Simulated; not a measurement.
A set of cells, compared by their volume per atom.

Cell A: W (bcc, Im-3m), 1 atom in the cell; spin state with PBE: run without spin, k-point mesh 26×26×26 on the run's own vectors.
```xyz
1
Lattice="-1.5919 1.5919 1.5919 1.5919 -1.5919 1.5919 1.5919 1.5919 -1.5919" Properties=species:S:1:pos:R:3 pbc="T T T"
W      0.0000     0.0000     0.0000
```

Cell B: W (Pm-3n), 8 atoms in the cell; this is a structure built by hand that this text hasn't matched to a measured one; spin state with PBE: run without spin, k-point mesh 10×10×10 on the run's own vectors.
```yaml
crystal:
  lattice:
    - [5.07948, 0.00000, 0.00000]
    - [0.00000, 5.07948, 0.00000]
    - [0.00000, 0.00000, 5.07948]
  atoms:
    - { symbol: W, position: [0.25000, 0.00000, 0.50000] }
    - { symbol: W, position: [0.75000, 0.00000, 0.50000] }
    - { symbol: W, position: [0.00000, 0.50000, 0.25000] }
    - { symbol: W, position: [0.00000, 0.50000, 0.75000] }
    - { symbol: W, position: [0.50000, 0.25000, 0.00000] }
    - { symbol: W, position: [0.50000, 0.75000, 0.00000] }
    - { symbol: W, position: [0.00000, 0.00000, 0.00000] }
    - { symbol: W, position: [0.50000, 0.50000, 0.50000] }
```

Computed with an electronic-structure code (plane waves, PAW), its PAW set soft_1. Each column's cells are at rest at that level. The structures are the rest points that the relaxations reached, not proven lowest. The meshes named are those of the closing points.

Values (Å³):

| system | PBE | r2SCAN (own geometry) |
|---|---|---|
| A | 16.14 | 15.92 |
| B | 16.38 | 16.14 |

With PBE the value of B exceeds that of A by 0.24 Å³. With r2SCAN (own geometry) the value of B exceeds that of A by 0.22 Å³.

The program is a code for electronic structure.
